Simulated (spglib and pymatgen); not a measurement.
## Zn$_{9}$Ga$_{3}$Mo$_{2}$ in P-3m1

Space group P-3m1 (No. 164); a = b = 5.4234 Å, c = 8.7012 Å, α = β = 90.00°, γ = 120.00°

```json
[
 {"atom": "Zn", "site": "3e", "symmetry": ".2/m.", "x": "0.0000", "y": "0.5000", "z": "0.0000"},
 {"atom": "Zn", "site": "6i", "symmetry": ".m.", "x": "0.3201", "y": "0.1600", "z": "0.2415"},
 {"atom": "Ga", "site": "3f", "symmetry": ".2/m.", "x": "0.5000", "y": "0.5000", "z": "0.5000"},
 {"atom": "Mo", "site": "2d", "symmetry": "3m.", "x": "0.3333", "y": "0.6667", "z": "0.2606"}
]
```

All Zn atoms are moved by 0.15 Å along [100], the rest is kept.

Question: Which space group has the crystal after this change?

Answer: Monoclinic, point group 2 (order 2, from 12), Pearson symbol mS28. (No energy is implied.) Sites in one of the equivalent settings:

Space group C2 (No. 5); a = 9.394 Å, b = 5.423 Å, c = 8.701 Å, α = 90.00°, β = 90.00°, γ = 90.00°

```tsv
atom	site	symmetry	x	y	z
Zn	4c	1	0.2500	0.2223	0.0000
Zn	2a	2	0.0000	0.4723	0.0000
Zn	4c	1	0.0800	0.7323	0.2415
Zn	4c	1	0.0800	0.2124	0.2415
Zn	4c	1	0.3400	0.4723	0.2415
Ga	4c	1	0.2500	0.2500	0.5000
Ga	2b	2	0.0000	0.5000	0.5000
Mo	4c	1	0.3333	0.0000	0.2606
```

Structure: Materials Project mp-1215657, relaxed with DFT. Worked out with spglib and pymatgen to 0.01 Å.
